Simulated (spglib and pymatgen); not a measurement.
Space group P-1 (No. 2); a = 5.275 Å, b = 8.279 Å, c = 8.388 Å, α = 89.00°, β = 79.79°, γ = 87.24°

```json
[
 {"atom": "K", "site": "2i", "symmetry": "1", "x": "0.2787", "y": "0.1761", "z": "0.8845"},
 {"atom": "In", "site": "2i", "symmetry": "1", "x": "0.7215", "y": "0.3063", "z": "0.2035"},
 {"atom": "B", "site": "2i", "symmetry": "1", "x": "0.1022", "y": "0.7672", "z": "0.4396"},
 {"atom": "H", "site": "2i", "symmetry": "1", "x": "0.4027", "y": "0.6174", "z": "0.4705"},
 {"atom": "P", "site": "2i", "symmetry": "1", "x": "0.2171", "y": "0.5626", "z": "0.1892"},
 {"atom": "P", "site": "2i", "symmetry": "1", "x": "0.1949", "y": "0.0736", "z": "0.3007"},
 {"atom": "O", "site": "2i", "symmetry": "1", "x": "0.2795", "y": "0.6834", "z": "0.0496"},
 {"atom": "O", "site": "2i", "symmetry": "1", "x": "0.2741", "y": "0.6856", "z": "0.5393"},
 {"atom": "O", "site": "2i", "symmetry": "1", "x": "0.9703", "y": "0.0873", "z": "0.2090"},
 {"atom": "O", "site": "2i", "symmetry": "1", "x": "0.4426", "y": "0.1286", "z": "0.1998"},
 {"atom": "O", "site": "2i", "symmetry": "1", "x": "0.0847", "y": "0.4171", "z": "0.1432"},
 {"atom": "O", "site": "2i", "symmetry": "1", "x": "0.1337", "y": "0.1709", "z": "0.4602"},
 {"atom": "O", "site": "2i", "symmetry": "1", "x": "0.0271", "y": "0.6526", "z": "0.3275"},
 {"atom": "O", "site": "2i", "symmetry": "1", "x": "0.2516", "y": "0.8951", "z": "0.3450"},
 {"atom": "O", "site": "2i", "symmetry": "1", "x": "0.4653", "y": "0.5156", "z": "0.2556"}
]
```

**Question.** List the spots of the zero-order Laue zone for the beam along [011].

**Answer.** one of each Friedel pair, out to 0.65 1/Å (kinematic intensities, thin crystal, no double diffraction; above 0.5 % of the strongest):

| hkl | g (1/Å) | d (Å) | I (%) |
|---|---|---|---|
| 0 1 -1 | 0.172 | 5.816 | 1.6 |
| 100 | 0.193 | 5.186 | 11 |
| 1 -1 1 | 0.246 | 4.061 | 9.6 |
| 1 1 -1 | 0.270 | 3.705 | 8.8 |
| 0 2 -2 | 0.344 | 2.908 | 64 |
| 1 -2 2 | 0.378 | 2.643 | 99 |
| 200 | 0.386 | 2.593 | 100 |
| 2 -1 1 | 0.408 | 2.454 | 0.9 |
| 1 2 -2 | 0.409 | 2.442 | 11 |
| 0 3 -3 | 0.516 | 1.939 | 6.7 |
| 1 -3 3 | 0.534 | 1.873 | 4.9 |
| 1 3 -3 | 0.567 | 1.763 | 26 |
| 300 | 0.578 | 1.729 | 0.9 |
| 3 -1 1 | 0.588 | 1.700 | 17 |
| 2 -3 3 | 0.615 | 1.626 | 23 |
| 3 -2 2 | 0.645 | 1.550 | 11 |

Structure: Materials Project mp-1193408, relaxed with DFT. Analysis: spglib and pymatgen, 0.01 Å.
